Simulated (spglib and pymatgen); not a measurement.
```yaml
crystal:
  lattice:
    - [2.05430, -8.15323, 0.00000]
    - [2.05430, 8.15323, 0.00000]
    - [0.00000, 0.00000, 4.03390]
  atoms:
    - { symbol: Ce, position: [0.10665, 0.89335, 0.75000] }
    - { symbol: Ce, position: [0.89335, 0.10665, 0.25000] }
    - { symbol: Si, position: [0.75061, 0.24939, 0.75000] }
    - { symbol: Si, position: [0.24939, 0.75061, 0.25000] }
    - { symbol: Si, position: [0.54024, 0.45976, 0.25000] }
    - { symbol: Si, position: [0.45976, 0.54024, 0.75000] }
    - { symbol: Ni, position: [0.68087, 0.31913, 0.25000] }
    - { symbol: Ni, position: [0.31913, 0.68087, 0.75000] }
```

Task: Compute the reciprocal basis b1, b2, b3 (a_i·b_j = 2π δ_ij).

Result: rows in 1/Å:
```
 1.5293  -0.3853   0.0000
 1.5293   0.3853   0.0000
 0.0000   0.0000   1.5576
```

Zone volume 1.836 Å⁻³.

Task: How many irreducible k-points remain of a Γ-centred 8×8×8 mesh, with time reversal?

Result: 105 of 512.

Coordinates from mp-15653 of the Materials Project (computed, not measured). By spglib and pymatgen, symprec 0.01 Å.
